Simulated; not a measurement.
## Unnamed-code run on Y3Be (P1, 8 atoms in the cell): self-consistent single point

Method of the run: PBE (plane waves, PAW; the unnamed code).

Input:

Input for the unnamed code:
```yaml
# Y3Be
crystal:
  lattice:
    - [7.127753, 0.000000, 0.000000]
    - [-3.563877, 6.172815, 0.000000]
    - [0.000000, 0.000000, 5.717010]
  atoms:
    - { symbol: Y, position: [0.836754, 0.666094, 0.262389] }
    - { symbol: Y, position: [0.164361, 0.849212, 0.779287] }
    - { symbol: Y, position: [0.317224, 0.148222, 0.254996] }
    - { symbol: Y, position: [0.171370, 0.336342, 0.737546] }
    - { symbol: Y, position: [0.836398, 0.161867, 0.247759] }
    - { symbol: Y, position: [0.671387, 0.813258, 0.736492] }
    - { symbol: Be, position: [0.330633, 0.669124, 0.240803] }
    - { symbol: Be, position: [0.671871, 0.355881, 0.740728] }
kpoints:
  mp_grid: { grid: [4, 4, 4] }
hamiltonian:
  xc: pbe
  pseudopotentials: { kind: paw }
scf:
  occupations: { method: fermi_dirac, width: 0.05 }
output:
  forces: true
  eigenvalues: true
  stress: true
```

Log, with long lists cut:

```
WARN basis.ecutwfc = 420 eV, the default
WARN dft: RAYON_NUM_THREADS=1 ignored (pool sized by the plan → 1); use --threads N
Pseudopotentials: kind: paw
Pseudopotential: Y, paw, valence charge 11
Pseudopotential: Be, paw, valence charge 2
Crystal: 8 atoms, lattice volume = 251.539 Å³
Basis set: ecut = 420 eV, 4933 PW (Γ), exchange–correlation on 96×96×80 points (8 copies of the dense FFT grid, shifted against one another)
Bands: 43, of which v1, the nominal top of the filled ones, is band 35 counted from 1 (34 counted from 0)
Symmetry: 1 space group operations
Space group: P1 (ITA 1), of the structure as read, at distance tolerance 6.3e-5 Å
k-points: 36 of 64 (time reversal used)
Initial density: superposition of atomic densities (neutral atoms: chi_scale 0, normalization atom), corrected by the library's trained network
Initial wavefunctions: pseudopotential atomic-orbital guess
Eigensolver: davidson
Functional: x = pbe(κ = 0.804, μ = 0.2195149727645171), c = pbe(β = 0.06672455060314922)
SCF iter   1: F=—  HF=-23274.242680 eV  |F-HF|=—  |Δ(HF+E_count)|=         —  Δρ=3.46e-3  dr2=1.19e-1  ethr=1.77e-3  ⟨swp⟩=8.5  Hψ=7113  notcnv=0
all-band conjugate gradients solve this SCF's bands
preconditioner: auto → Kerker (q_TF=auto, 2.204 Å⁻¹)
SCF iter   2: F=—  HF=-23274.232104 eV  |F-HF|=—  |Δ(HF+E_count)|=   1.06e-2  Δρ=2.19e-3  dr2=4.55e-2  ethr=1.70e-4  ⟨swp⟩=1.2  Hψ=1859  notcnv=0
SCF iter   3: F=—  HF=-23274.224819 eV  |F-HF|=—  |Δ(HF+E_count)|=   7.29e-3  Δρ=4.56e-4  dr2=1.08e-3  ethr=6.51e-5  ⟨swp⟩=2.0  Hψ=1919  notcnv=0
SCF iter   4: F=—  HF=-23274.224643 eV  |F-HF|=—  |Δ(HF+E_count)|=   1.76e-4  Δρ=1.37e-4  dr2=1.81e-4  ethr=1.55e-6  ⟨swp⟩=2.0  Hψ=1962  notcnv=0
SCF iter   5: F=—  HF=-23274.224613 eV  |F-HF|=—  |Δ(HF+E_count)|=   3.01e-5  Δρ=3.28e-5  dr2=6.04e-6  ethr=2.59e-7  ⟨swp⟩=2.0  Hψ=1908  notcnv=0
SCF iter   6: F=—  HF=-23274.224741 eV  |F-HF|=—  |Δ(HF+E_count)|=   1.28e-4  Δρ=1.17e-5  dr2=6.74e-7  ethr=8.63e-9  ⟨swp⟩=2.0  Hψ=2053  notcnv=0
SCF iter   7: F=-23274.224741 eV  HF=-23274.224741 eV  |F-HF|=1.54e-8  |Δ(HF+E_count)|=   1.72e-8  Δρ=2.62e-6  dr2=3.43e-8  ethr=1.43e-10  ⟨swp⟩=7.3  Hψ=5546  notcnv=0
SCF 1 converged in 7 iterations: F = -23274.224741 eV  dr2 = 3.43e-8
SCF converged after 7 iterations
Free energy (F): -23274.224741 eV
Harris-Foulkes:  -23274.224741 eV  (|F-HF|=1.54e-8)
Internal energy: -23274.137148 eV  (E = F + TS)
E sigma→0 (E₀):  -23274.180944 eV
Entropy (-TS):   -0.087593 eV (-10.949 meV/atom)
Fermi energy:    7.414484 eV
--- Per-component energies (eV) ---
  E_band       = -856.844916
  E_kinetic    = 1844.077502
  E_local      = -4328.844646  (includes V_loc(G=0)·N_el)
  E_nonlocal   = 308.275698
  E_hartree    = 1430.023102
  E_xc         = -1066.636093
  E_vxc        = -1218.906905  (∫ρ·V_xc dr)
  E_paw        = -17070.268665  (= ΣΔE_a)
  E_vpaw       = -321.493931  (= ΣTr[D̂ρ^β])
  E_aug_tail   = 0.000018  (compensation charges beyond the density's cutoff)
  E_ewald      = -4390.764064
  E_smearing   = -0.087593  (= −TS)
  E_closure    = -0.000000  (closes the sum)
  Σ components = -23274.224741   (vs F -23274.224741, Δ=0.00e0)
--- Forces (eV/Å), atoms counted from 1 ---
  atom   1  Y      0.00320308    -0.85264694    -0.09140859
  atom   2  Y      0.90685846    -0.60423585    -0.38320495
  atom   3  Y      0.73143977     0.66934694     0.15606335
  atom   4  Y     -0.18369933     0.59136517     0.18148313
  atom   5  Y     -0.62716555     0.21237177    -0.21896525
  atom   6  Y     -0.72637907    -0.06361307     0.30743442
  atom   7  Be    -0.03003807     0.00576267     0.04587064
  atom   8  Be    -0.07425250     0.04163597     0.00272784
  max |Σ_I F_I| component: 3.32e-5 eV/Å
--- Stress (GPa, compression-positive) ---
       -5.692301      -0.045897      -0.612487
       -0.045897      -5.708347       0.516536
       -0.612487       0.516536      -5.234781
  P = ⅓ Tr σ = -5.5451 GPa (-55.451 kbar)
  The stress holds the Pulay correction. Without it, at fixed plane waves, as pw.x and ABINIT print it: P = -5.5504 GPa
--- Band table (eV; the first three rows and the last of 36) ---
  k-point 0: bands = ["-35.7066", "-35.6282", "-35.5924", "-35.5498", "-35.5057", "-35.4952", "-15.8805", "-15.8562", "-15.7620", "-15.7271", "-15.7137", "-15.6745", "-15.6655", "-15.6356", "-15.6180", "-15.5130", "-15.4943", "-15.4219", "-15.4137", [...]
  k-point 1: bands = ["-35.7045", "-35.6286", "-35.5908", "-35.5470", "-35.5071", "-35.5000", "-15.8755", "-15.8533", "-15.7811", "-15.7706", "-15.7283", "-15.7011", "-15.6720", "-15.5757", "-15.5675", "-15.5031", "-15.4736", "-15.4291", "-15.4115", [...]
  k-point 2: bands = ["-35.7024", "-35.6292", "-35.5891", "-35.5432", "-35.5085", "-35.5057", "-15.8699", "-15.8539", "-15.8005", "-15.7898", "-15.7437", "-15.7359", "-15.6182", "-15.5831", "-15.5204", "-15.4858", "-15.4479", "-15.4340", "-15.4174", [...]
  k-point 35: bands = ["-35.7008", "-35.6277", "-35.5886", "-35.5445", "-35.5088", "-35.5078", "-15.8352", "-15.7716", "-15.7531", "-15.7501", "-15.7171", "-15.7052", "-15.6279", "-15.5899", "-15.5558", "-15.5237", "-15.4963", "-15.4660", [...]
```

The run converged in 7 iterations.

The starting cell was generated: these elements placed on a structure prototype, without a prior relaxation; it need not be a known phase or ordering of this composition. Its atoms were displaced at random. With a pressure of about -6 GPa the cell is away from its equilibrium volume at this level. Forces in this geometry exceed 1 eV/Å. The unnamed code's pressure includes its estimate of the finite-basis (Pulay) stress.
